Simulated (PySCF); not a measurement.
Gas-phase reaction: 3 GaH₃.NH₃ + C₄H₁₀ (n-butane) + C₅H₈ (cyclic) = 3 Ga(CH₃)₃.NH₃

Method: PySCF energies plus ideal-gas RRHO corrections (1 bar). S°(298 K) at PBE0/def2-TZVP differs from the NASA 1993 table for C₄H₁₀ (n-butane) (-9 J/mol/K); whether the harmonic model or the table's entry is off was not settled. † marks an energy on the PBE0/def2-TZVP geometry and frequencies; other levels use their own. MP2 and CCSD(T) freeze the core. 6-31G* has spherical d functions here. All species are closed-shell singlets. B3LYP is the form with VWN-RPA correlation. Ga: all electrons, no relativistic terms. Adducts (GaH₃.NH₃, Ga(CH₃)₃.NH₃) have no counterpoise correction, and HF, PBE, BLYP, B3LYP and PBE0 lack dispersion. GaH₃.NH₃: computed as isolated molecules; such fragments, hydroxides, amides, oligomers or adducts are transient or little studied in the gas. MP2 isn't extrapolated to the basis-set limit; its ΔH°(298 K) is -265.8 kJ in def2-SVP and -373.1 kJ in def2-TZVPP. CCSD(T) isn't extrapolated to the basis-set limit. The harmonic model lacks anharmonicity and excited electronic states, which grow with temperature; levels with a mode under 35 cm⁻¹ are left out. Internal rotation in C₄H₁₀ (n-butane) is treated as a harmonic vibration of one conformer, which makes the entropy rough. Soft modes under 120 cm⁻¹ make the harmonic entropy rough for GaH₃.NH₃, Ga(CH₃)₃.NH₃.

ΔH° and ΔS° at 298 K: B3LYP/6-31G* -225 kJ, -161 J/K; B3LYP/def2-TZVP† -271 kJ, -168 J/K; BLYP/def2-TZVP† -267 kJ, -168 J/K; CCSD(T)/def2-SVP† -230 kJ, -168 J/K; MP2/def2-SVP† -266 kJ, -168 J/K.

Problem. With the heat capacities included, give log10 K (1 bar) at 600, 1600, 1800, 2000, 2500 K from B3LYP/6-31G*, B3LYP/def2-TZVP†, BLYP/def2-TZVP†, CCSD(T)/def2-SVP†, MP2/def2-SVP†.

Solution. 
| T (K) | B3LYP/6-31G* | B3LYP/def2-TZVP† | BLYP/def2-TZVP† | CCSD(T)/def2-SVP† | MP2/def2-SVP† |
|---|---|---|---|---|---|
| 600 | 11.9 | 15.6 | 15.2 | 12.0 | 15.1 |
| 1600 | 1.2 | 2.5 | 2.3 | 1.1 | 2.3 |
| 1800 | 0.5 | 1.6 | 1.5 | 0.5 | 1.5 |
| 2000 | 0.0 | 1.0 | 0.9 | -0.1 | 0.9 |
| 2500 | -0.9 | -0.1 | -0.2 | -1.0 | -0.2 |
